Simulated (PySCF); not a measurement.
Gas-phase reaction: 3 Sn(CH3)4 + 4 H2 → 3 SnH4 + 4 C3H8

Computed with PySCF (xtb for GFN2) and rigid-rotor harmonic-oscillator thermochemistry at 1 bar. † marks an energy on the PBE0/def2-TZVP geometry and frequencies; other levels use their own. MP2 freezes the core. All species are closed-shell singlets. Sn: scalar-relativistic def2 core potential, no spin-orbit coupling. MP2 isn't extrapolated to the basis-set limit; its ΔH°(298 K) is -34.7 kJ in def2-SVP and 166.6 kJ in def2-TZVPP. The harmonic model lacks anharmonicity and excited electronic states, which grow with temperature; levels with a mode under 35 cm⁻¹ are left out. Internal rotation in Sn(CH3)4, C3H8 is treated as a harmonic vibration of one conformer, which makes the entropy rough.

ΔH° and ΔS° at 298 K: GFN2-xTB -689 kJ, -33 J/K; MP2/def2-SVP† -35 kJ, 4 J/K; MP2/def2-TZVPP† 167 kJ, 4 J/K; PBE/def2-SVP -68 kJ, -11 J/K; PBE/def2-TZVP† 45 kJ, 4 J/K; PBE0/def2-SVP† -89 kJ, 4 J/K.

With the heat capacities included, give log10 K (1 bar) at 600, 800, 1600, 1800, 2000 K from GFN2-xTB, MP2/def2-SVP†, MP2/def2-TZVPP†, PBE/def2-SVP, PBE/def2-TZVP†, PBE0/def2-SVP†.


```
T (K)  GFN2-xTB  MP2/def2-SVP†  MP2/def2-TZVPP†  PBE/def2-SVP  PBE/def2-TZVP†  PBE0/def2-SVP†
-----  --------  -------------  ---------------  ------------  --------------  --------------
600        56.7            1.8            -15.7           3.8            -5.2             6.5
800        40.7            0.0            -13.1           1.3            -5.2             3.5
1600       16.0           -3.3             -9.8          -2.9            -5.9            -1.5
1800       13.3           -3.7             -9.5          -3.4            -6.0            -2.1
2000       11.0           -4.0             -9.2          -3.9            -6.1            -2.6
```
